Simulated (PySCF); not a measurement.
Gas-phase reaction: 3 AlH2Cl ⇌ Al2H6 + AlCl2 + Cl

Method: PySCF energies plus ideal-gas RRHO corrections (1 bar). † marks an energy on the PBE0/def2-TZVP geometry and frequencies; other levels use their own. 6-31G* has spherical d functions here. Open shells (unrestricted): AlCl2 (multiplicity 2), Cl (multiplicity 2); the rest are closed-shell singlets. Spin-orbit splitting is ignored; it lowers the true energy and changes the entropy of Cl. B3LYP is the form with VWN-RPA correlation. AlH2Cl, Al2H6: computed as isolated molecules; such fragments, hydroxides, amides, oligomers or adducts are transient or little studied in the gas.

```csv
level,"ΔH°(298 K), kJ"
B3LYP/def2-TZVP†,358
HF/6-31G*,…
HF/def2-TZVP†,294
M06-2X/def2-TZVP†,351
PBE/def2-SVP,350
PBE/def2-TZVP†,346
PBE0/def2-TZVP,…
LDA/def2-TZVP†,…
ωB97X-V/def2-TZVP†,…
```

Task: Some entries are withheld; supply them.

Result: 
- HF/6-31G*, ΔH°(298 K), kJ: 294
- PBE0/def2-TZVP, ΔH°(298 K), kJ: 345
- LDA/def2-TZVP†, ΔH°(298 K), kJ: 368
- ωB97X-V/def2-TZVP†, ΔH°(298 K), kJ: 370
